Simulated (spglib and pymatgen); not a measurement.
Space group Pm-3m (No. 221); a = 3.901 Å, b = 3.901 Å, c = 3.901 Å, α = 90.00°, β = 90.00°, γ = 90.00°

| atom | site | symmetry | x | y | z |
|---|---|---|---|---|---|
| Mn | 3c | 4/mm.m | 0.0000 | 0.5000 | 0.5000 |
| Rh | 1a | m-3m | 0.0000 | 0.0000 | 0.0000 |
| N | 1b | m-3m | 0.5000 | 0.5000 | 0.5000 |

Describe the stacking of atomic layers parallel to (110) and the surface mesh of an ideal cut.

Surface mesh 3.901 Å × 5.517 Å, angle 90.0°, area 21.53 Å². The stacking repeats (up to a lateral shift) every 2.759 Å. Layers (atoms within 0.1 Å grouped), per mesh:

```tsv
layer	height (Å)	atoms	gap to next (Å)
1	0.00	Mn2	1.38
2	1.38	Rh Mn N	1.38
```

Coordinates from mp-582028 of the Materials Project (computed, not measured). (spglib and pymatgen; tolerance 0.01 Å.)
